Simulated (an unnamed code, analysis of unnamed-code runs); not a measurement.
# Does Pb_La go to the (001) surface of LaTeCl?, part 2 of 3

Question: does neutral Pb_La prefer the (001) surface of LaTeCl or the inside, and by how much? The same defect is put at one site in each of several layers from the top towards the middle of one slab. Model: a cell of 48 host atoms with 1 La taken out and 1 Pb put in.

unnamed code; plane-wave PAW DFT, PBEsol; a slab with vacuum, neutral defects.

So far. Step 2 (The clean slab): On a dense mesh the slab's energy differs by 1 meV an atom, so the sampling is kept; the layers are compared at one sampling, where most of this error should cancel, which was not tested. Step 3 (Does the supercell reconstruct?): Atoms end at most 0.01 Å from the small cell's positions, so the small cell's structure is at least a local minimum.

## (4) The defect, layer by layer

Level of this step: plane-wave PAW DFT, PBEsol, periodic cell with vacuum; relaxation of a neutral defect in a slab (unnamed code).

Each layer's defect is relaxed from random displacements. Layer 1 is shown in full.

Input file layer1_M1.relax/input.yaml:

```yaml
crystal:
  lattice:
    - [9.11042, 0.0, 0.0]
    - [0.0, 9.11042, 0.0]
    - [0.0, 0.0, 27.0]
  atoms:
    - { symbol: La, position: [0.50061215, 0.25031909, 0.27876678] }
    - { symbol: La, position: [0.25044718, 0.50024888, 0.42222114] }
    - { symbol: La, position: [0.50031366, 0.25010708, 0.57784935] }
    - { symbol: La, position: [0.25007012, 0.50032939, 0.72136298] }
    - { symbol: Te, position: [0.50049302, 0.25007857, 0.45802796] }
    - { symbol: Te, position: [0.25042316, 0.4997144, 0.23954919] }
    - { symbol: Te, position: [0.50010484, 0.25080432, 0.76048334] }
    - { symbol: Te, position: [0.25036534, 0.50024861, 0.54199875] }
    - { symbol: Cl, position: [0.50042329, 0.50014171, 0.35029935] }
    - { symbol: Cl, position: [0.25060376, 0.25004718, 0.35033829] }
    - { symbol: Cl, position: [0.50010959, 0.50022128, 0.64971959] }
    - { symbol: Cl, position: [0.25012442, 0.25033457, 0.64985245] }
    - { symbol: La, position: [0.50052043, 0.75004607, 0.27866593] }
    - { symbol: La, position: [0.25048554, 1.0001249, 0.42221689] }
    - { symbol: La, position: [0.50012815, 0.75024011, 0.57788223] }
    - { symbol: La, position: [0.24979496, 1.00030248, 0.72138907] }
    - { symbol: Te, position: [0.50028981, 0.75025667, 0.45810122] }
    - { symbol: Te, position: [0.25029134, 1.00018016, 0.23959124] }
    - { symbol: Te, position: [0.49971729, 0.7502135, 0.76051499] }
    - { symbol: Te, position: [0.25017212, 1.00026076, 0.54204641] }
    - { symbol: Cl, position: [0.50047922, 1.00001552, 0.3502679] }
    - { symbol: Cl, position: [0.25048191, 0.75008087, 0.35021576] }
    - { symbol: Cl, position: [0.50011868, 1.00030733, 0.64985555] }
    - { symbol: Cl, position: [0.25006352, 0.75023574, 0.64979073] }
    - { symbol: La, position: [1.00096817, 0.24965626, 0.27874431] }
    - { symbol: La, position: [0.75060149, 0.50000537, 0.42219234] }
    - { symbol: La, position: [1.00032669, 0.25031569, 0.57788313] }
    - { symbol: Pb, position: [0.7499154, 0.50016226, 0.72133938] }
    - { symbol: Te, position: [1.0004744, 0.25023815, 0.45807336] }
    - { symbol: Te, position: [0.75043812, 0.49998262, 0.23956599] }
    - { symbol: Te, position: [0.99979662, 0.25056843, 0.76052109] }
    - { symbol: Te, position: [0.75038711, 0.50001579, 0.54199402] }
    - { symbol: Cl, position: [1.0006677, 0.49998037, 0.35023398] }
    - { symbol: Cl, position: [0.75059172, 0.25006661, 0.35031813] }
    - { symbol: Cl, position: [1.00011144, 0.50029228, 0.64979682] }
    - { symbol: Cl, position: [0.75020255, 0.25025363, 0.64976498] }
    - { symbol: La, position: [1.00051774, 0.75000462, 0.27870583] }
    - { symbol: La, position: [0.75040183, 1.00010765, 0.42228166] }
    - { symbol: La, position: [1.00021505, 0.75012835, 0.57785849] }
    - { symbol: La, position: [0.75016984, 1.0003319, 0.72137844] }
    - { symbol: Te, position: [1.00039253, 0.74997451, 0.45805323] }
    - { symbol: Te, position: [0.75043976, 0.99991303, 0.23954498] }
    - { symbol: Te, position: [1.00013309, 0.75071604, 0.76049836] }
    - { symbol: Te, position: [0.750224, 1.00035014, 0.54205341] }
    - { symbol: Cl, position: [1.00056303, 0.99997077, 0.35030045] }
    - { symbol: Cl, position: [0.75050334, 0.75006534, 0.3503048] }
    - { symbol: Cl, position: [1.00015126, 1.00033576, 0.64981493] }
    - { symbol: Cl, position: [0.75017113, 0.7502464, 0.64976477] }
basis:
  ecutwfc: 420
  xc_grid: 2
hamiltonian:
  xc: pbesol
kpoints:
  mp_grid: { grid: [2, 2, 1] }
magnetization:
  spin_polarized: true
  initial_magnetization: 1
  spin_locking: { lock_magnetization: hard }
scf:
  occupations: { method: fermi_dirac, width: 0.01 }
  max_iter: 80
output:
  forces: true
relax:
  f_tol: 0.03
  max_steps: 90
  random_displacement: { amplitude: 0.05, seed: 7273 }
```

On the command line:

```console
$ dft run input.yaml --threads 4 --pin off --max-ram 18841MiB --backend cpu --events-out ev --progress --plain --runs-dir out
```

Numbers of over 12 decimals in the logs are rounded to 6 here.

Log:

```text
[...]
Warning: where an SCF of this run starts from atoms to list the orders of its open shells, La (sites 0, 1, 2, 3, 12, 13, 14, 15, 24, 25, 26, 36, 37, 38, 39, from 0) starts with 0.13 μB on its 4f shell, in the place of the 0.02 μB that the deck gives it: an [...]
[...]
Crystal: 48 atoms, lattice volume = 2240.993 Å³
Basis set: ecut = 420 eV, 43791 PW (Γ), exchange–correlation on 128×128×384 points (8 copies of the dense FFT grid, shifted against one another)
Bands: 329, of which v1, the nominal top of the filled ones, is band 274 counted from 1 (273 counted from 0)
Symmetry: 1 space group operations
k-points: 4
[...]
Starting moments: Σ|m| = 1 μB on 48 of 48 sites
[...]
SCF iter   1: F=—  HF=-231640.543496 eV  |F-HF|=—  |Δ(HF+E_count)|=         —  Δρ=1.03e-2 (↑1.03e-2 ↓7.89e-3)  dr2=1.45e1  dr2_m=2.51e-1  M=1.000 μB ∫|m|=1.031 μB  β_m=0.30  ethr=2.65e-3  ⟨swp⟩=3.0  Hψ=14274  notcnv=0  defer=14
[...]
spin=Collinear: Resta preconditioning applied to the charge; magnetization (m = ρ↑ − ρ↓) channel mixes plain (no charge-response kernel on spin).
SCF iter   2: F=—  HF=-231650.326380 eV  |F-HF|=—  |Δ(HF+E_count)|=    9.78e0  Δρ=6.87e-3 (↑6.87e-3 ↓5.67e-3)  dr2=5.87e0  dr2_m=1.24e-1  M=1.000 μB ∫|m|=1.029 μB  β_m=0.56  ethr=2.65e-3  ⟨swp⟩=5.1  Hψ=6738  notcnv=0  defer=349
[...]
SCF iter  14: F=-231656.752147 eV  HF=-231656.752159 eV  |F-HF|=1.24e-5  |Δ(HF+E_count)|=   1.14e-6  Δρ=4.80e-6 (↑7.66e-7 ↓4.80e-6)  dr2=1.29e-5  dr2_m=1.12e-7  M=1.000 μB ∫|m|=1.066 μB  ethr=3.37e-9  ⟨swp⟩=2.1  Hψ=6402  notcnv=0
SCF 1 converged in 14 iterations: F = -231656.752147 eV  dr2 = 1.29e-5
[...]
relax step   1: F+E_penalty+E_count = -231656.75214663 eV  Δ(F+E_penalty+E_count) = +0.000e0 eV  max|allowed force component| = 6.858e-1 eV/Å  Δτ_max = 0.0000 Å  (14 SCF iters, dr2 threshold 2.25e-5 eV, accepted)
[... from here on, the SCF cycles and remarks between the steps are left out, and one step in 2 is shown ...]
relax step   2: F+E_penalty+E_count = -231657.05660581 eV  Δ(F+E_penalty+E_count) = -3.045e-1 eV  max|allowed force component| = 5.065e-1 eV/Å  Δτ_max = 0.1702 Å  (9 SCF iters, dr2 threshold 2.94e-5 eV, accepted)
relax step   4: F+E_penalty+E_count = -231657.22242893 eV  Δ(F+E_penalty+E_count) = -2.507e-2 eV  max|allowed force component| = 3.574e-2 eV/Å  Δτ_max = 0.0514 Å  (9 SCF iters, dr2 threshold 1.91e-6 eV, accepted)
relax step   6: F+E_penalty+E_count = -231657.22806101 eV  Δ(F+E_penalty+E_count) = -2.499e-3 eV  max|allowed force component| = 2.561e-2 eV/Å  Δτ_max = 0.0347 Å  (7 SCF iters, accepted)
relax step   8: F+E_penalty+E_count = -231657.23294228 eV  Δ(F+E_penalty+E_count) = -2.482e-3 eV  max|allowed force component| = 3.169e-2 eV/Å  Δτ_max = 0.0434 Å  (14 SCF iters, accepted)
relax step  10: F+E_penalty+E_count = -231657.23734162 eV  Δ(F+E_penalty+E_count) = -3.181e-3 eV  max|allowed force component| = 4.800e-2 eV/Å  Δτ_max = 0.0657 Å  (6 SCF iters, dr2 threshold 3.16e-6 eV, accepted)
relax step  12: F+E_penalty+E_count = -231657.24388721 eV  Δ(F+E_penalty+E_count) = -2.287e-7 eV  max|allowed force component| = 1.851e-2 eV/Å  Δτ_max = 0.0000 Å  (3 SCF iters, accepted)
relax step  14: F+E_penalty+E_count = -231657.24439236 eV  Δ(F+E_penalty+E_count) = -5.052e-4 eV  max|allowed force component| = 2.224e-2 eV/Å  Δτ_max = 0.0354 Å  (7 SCF iters, accepted)
[...]
the search or the solves at the SCF's close may have found levels that the self-consistency loop had missed (the run counts none). By its estimate they hold under 1e-12 electrons; where the run keeps them, the occupations were computed again with them
[...]
SCF converged after 7 iterations
Stability checked in part: among states of this total moment the steps that led to this state did not find it unstable. No probe was made; neither looks for a lower state of another moment (fixed_total_moment; see scf.lower_state_search)
Magnetization: 1.0000 μB (274.0000 up, 273.0000 down)
Absolute magnetization: 1.0775 μB (∫|ρ↑−ρ↓|, with the PAW one-centre terms)
[...]
Per-site moments (μB) at R_I (Å): [(-1.9116411096756265e-6, 1.231359), (0.00425738, 1.231460), (0.00397768, 1.209299), [... 45 left out ...]
Free energy (F): -231657.244392 eV
[...]
Internal energy: -231657.242072 eV  (E = F + TS)
E sigma→0 (E₀):  -231657.243232 eV
Entropy (-TS):   -0.002321 eV (-0.048 meV/atom)
Fermi energy:    3.380431 (↑ 3.817003, ↓ 3.356716) eV
[...]
--- Forces (eV/Å), atoms counted from 1 ---
  atom   1  La    -0.00010443    -0.00020527    -0.00271067
  atom   2  La     0.00065380     0.00143535    -0.00456923
  [... 4 atoms left out ...]
  atom   7  Te    -0.00533394    -0.00668924     0.00452554
  [... 3 atoms left out ...]
  atom  11  Cl     0.00502990     0.00024787    -0.00135762
  [... 7 atoms left out ...]
  atom  19  Te     0.00741716    -0.00516755     0.00327731
  [... 8 atoms left out ...]
  atom  28  Pb     0.01967787    -0.01030636     0.00499562
  [... 2 atoms left out ...]
  atom  31  Te    -0.02223943     0.01730274    -0.01216556
  [... 3 atoms left out ...]
  atom  35  Cl    -0.00078626     0.00203739     0.00339123
  atom  36  Cl     0.00010159     0.00006573     0.00381754
  [... 3 atoms left out ...]
  atom  40  La     0.01324355    -0.00003488     0.00879496
  [... 2 atoms left out ...]
  atom  43  Te     0.00125448    -0.00376829    -0.00129687
  [... 4 atoms left out ...]
  atom  48  Cl     0.00109019     0.00124617    -0.00078673
  max |Σ_I F_I| component: 1.56e-5 eV/Å
--- Band table (eV; the first three rows and the last of 8) ---
[...]
[... further k-points left out ...]
--- Relaxed structure (14 steps of the walk, 13 accepted, 0 SCFs on fresh bases) ---
  F+E_penalty+E_count = -231657.24439236 eV   max|allowed force component| = 2.224e-2 eV/Å
  atoms:
    - { symbol: La, position: [0.501083, 0.251729, 0.278483] }
    - { symbol: La, position: [0.250945, 0.501715, 0.421477] }
    [... 4 atoms left out ...]
    - { symbol: Te, position: [0.497818, 0.240570, 0.763443] }
    [... 3 atoms left out ...]
    - { symbol: Cl, position: [0.497197, 0.500489, 0.648743] }
    [... 7 atoms left out ...]
    - { symbol: Te, position: [0.487122, 0.758234, 0.760224] }
    [... 8 atoms left out ...]
    - { symbol: Pb, position: [0.750126, 0.453737, 0.733889] }
    [... 2 atoms left out ...]
    - { symbol: Te, position: [1.004328, 0.239753, 0.763599] }
    [... 3 atoms left out ...]
    - { symbol: Cl, position: [1.004129, 0.500402, 0.648720] }
    - { symbol: Cl, position: [0.750708, 0.245634, 0.648843] }
    [... 3 atoms left out ...]
    - { symbol: La, position: [0.750406, 0.990654, 0.720748] }
    [... 2 atoms left out ...]
    - { symbol: Te, position: [1.013841, 0.758230, 0.760188] }
    [... 4 atoms left out ...]
    - { symbol: Cl, position: [0.750619, 0.752406, 0.648812] }
```

The job ended after 37 min (4 threads of Arm Neoverse V2, shared host; peak memory 14 GiB).

Relaxation path:

| step | energy less that of the first step (eV) | largest force component (eV/Å) |
| --- | --- | --- |
| 1 | 0.0000 | 0.6858 |
| 2 | -0.3045 | 0.5065 |
| 3 | -0.4452 | 0.1487 |
| 4 | -0.4703 | 0.0357 |
| 5 | -0.4734 | 0.0295 |
| 6 | -0.4759 | 0.0256 |
| 7 | -0.4783 | 0.0309 |
| 8 | -0.4808 | 0.0317 |
| 9 | -0.4820 | 0.0562 |
| 10 | -0.4852 | 0.0480 |
| 11 | -0.4917 | 0.0185 |
| 12 | -0.4917 | 0.0185 |
| 13 | -0.4909 | 0.0422 |
| 14 | -0.4922 | 0.0222 |

Relaxation step 13 was tried and not accepted.

The atoms that moved most (Å, from the sites as typed, ahead of the random displacement, the mean shift of all atoms taken out):

| atom | dx | dy | dz | length |
| --- | --- | --- | --- | --- |
| Pb28 | -0.003 | -0.422 | 0.337 | 0.540 |
| Te19 | -0.120 | 0.074 | -0.010 | 0.141 |
| Te43 | 0.120 | 0.069 | -0.011 | 0.139 |
| Te31 | 0.036 | -0.098 | 0.081 | 0.132 |
| Te7 | -0.026 | -0.092 | 0.078 | 0.123 |
| La40 | -0.003 | -0.087 | -0.019 | 0.090 |
| La4 | 0.002 | 0.054 | -0.046 | 0.071 |
| Cl24 | 0.000 | 0.020 | -0.055 | 0.059 |

Neighbours of Pb28 at the end:

| atom | distance (Å) |
| --- | --- |
| Cl36 | 2.978 |
| Te7 | 3.113 |
| Te31 | 3.132 |
| Cl11 | 3.283 |
| Cl35 | 3.290 |
| Cl48 | 3.561 |
| Te19 | 3.734 |
| Te43 | 3.738 |

All relaxations:

| layer | depth (Å) | moment (μB) | outcome | structures computed | largest displacement from the input (Å) | time |
| --- | --- | --- | --- | --- | --- | --- |
| 1 | 1.06 | 1 | converged | 14 | 0.54 | 37 min |
| 2 | 4.93 | 1 | converged | 6 | 0.33 | 22 min |

The relaxation ends 10 meV an atom lower than the displaced start, with a largest force component of 0.022 eV/Å.

[end of part 2 of 3]

[Logs are printed without paths, hosts, clocks, repeated set-up lines and the standing remarks that a program may print on its own settings, such as how far it seeks lower states.]

[Hosts, paths, dates, database ids (printed as entryN), source tags and the programs' standing remarks are cut or masked in the printed files.]

[Maps of the electrostatic potential energy from the unnamed code leave out the sawtooth potential of an applied field or a dipole correction, so their vacuum need not be flat.]
